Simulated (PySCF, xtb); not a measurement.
Si(H)(F)(vinyl)(NH2) (C₂H₆FNSi), SMILES C([SiH](N)F)=C. Other conformers were not sampled.

Harmonic wavenumbers (cm⁻¹) from GFN2-xTB in xtb at its own minimum, in rising order: 48, 136, 163, 192, 245, 362, 432, 494, 633, 666, 702, 776, 831, 924, 935, 1015, 1034, 1281, 1422, 1518, 1672, 2335, 3042, 3071, 3108, 3486, 3520.

Q: What does PBE-D3(BJ)/def2-SVP (PySCF 2.14.0) give at its own minimum? (Estimate from the structure and the level; the computed values follow.)

A: 88, 164, 214, 280, 322, 402, 405, 504, 649, 712, 793, 851, 873, 912, 961, 973, 1010, 1230, 1366, 1490, 1621, 2195, 3051, 3073, 3148, 3494, 3592. Paired by order, the mean absolute difference is 44 cm⁻¹ and the zero-point energies are 48.7 and 49.1 kcal/mol.
